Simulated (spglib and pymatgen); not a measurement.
KGaI₄: monoclinic, a = 8.3204 Å, b = 8.0376 Å, c = 16.2976 Å, α = 90.00°, β = 95.46°, γ = 90.00°.

Question: Compute d for (023) and (0 2 -1) and their interplanar angle.

Answer: d(023) = 3.226 Å, d(0 2 -1) = 3.901 Å, angle between normals 50.5°; both lie in the zone [-1 0 0].

Question: Give the spacings of the planes (031) and (3 2 -1) and the angle between them.

Answer: d(031) = 2.643 Å, d(3 2 -1) = 2.278 Å, angle between normals 56.7°; both lie in the zone [-5 3 -9].

Question: Compute d for (2 -1 2) and (212) and their interplanar angle.

Answer: d(2 -1 2) = 3.250 Å, d(212) = 3.250 Å, angle between normals 47.7°; both lie in the zone [-1 0 1].

Structure: Materials Project mp-29402, relaxed with DFT. By spglib and pymatgen, symprec 0.01 Å.
